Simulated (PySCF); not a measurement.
Gas-phase reaction: 2 SnHCl + SnHF₃ + 3 H₂ = 2 Cl + 3 SnH₃F

Computed with PySCF and rigid-rotor harmonic-oscillator thermochemistry at 1 bar. † marks an energy on the PBE0/def2-TZVP geometry and frequencies. CCSD(T) freezes the core. Open shells (unrestricted): Cl (multiplicity 2, electronic degeneracy 6); the rest are closed-shell singlets. Spin-orbit splitting is ignored; it lowers the true energy and changes the entropy of Cl. B3LYP is the form with VWN-RPA correlation. Sn: scalar-relativistic def2 core potential, no spin-orbit coupling. SnHCl, SnHF₃, SnH₃F: computed as isolated molecules; such fragments, hydroxides, amides, oligomers or adducts are transient or little studied in the gas. CCSD(T) isn't extrapolated to the basis-set limit; its ΔH°(298 K) is 421.7 kJ in def2-SVP and 469.3 kJ in def2-TZVPP. The harmonic model lacks anharmonicity and excited electronic states, which grow with temperature; levels with a mode under 35 cm⁻¹ are left out.

ΔH° and ΔS° at 298 K: B3LYP/def2-TZVP† 522 kJ, -121 J/K; CCSD(T)/def2-SVP† 422 kJ, -121 J/K; CCSD(T)/def2-TZVPP† 469 kJ, -121 J/K; M06-2X/def2-TZVP† 541 kJ, -121 J/K.

**Question.** With the heat capacities included, give log10 K (1 bar) at 600, 1400, 1600, 1800, 2500 K from B3LYP/def2-TZVP†, CCSD(T)/def2-SVP†, CCSD(T)/def2-TZVPP†, M06-2X/def2-TZVP†.

**Answer.** 
```
T (K)  B3LYP/def2-TZVP†  CCSD(T)/def2-SVP†  CCSD(T)/def2-TZVPP†  M06-2X/def2-TZVP†
-----  ----------------  -----------------  -------------------  -----------------
600               -52.0              -43.3                -47.4              -53.7
1400              -26.2              -22.4                -24.2              -26.9
1600              -23.7              -20.4                -21.9              -24.3
1800              -21.7              -18.8                -20.2              -22.2
2500              -17.2              -15.1                -16.1              -17.6
```
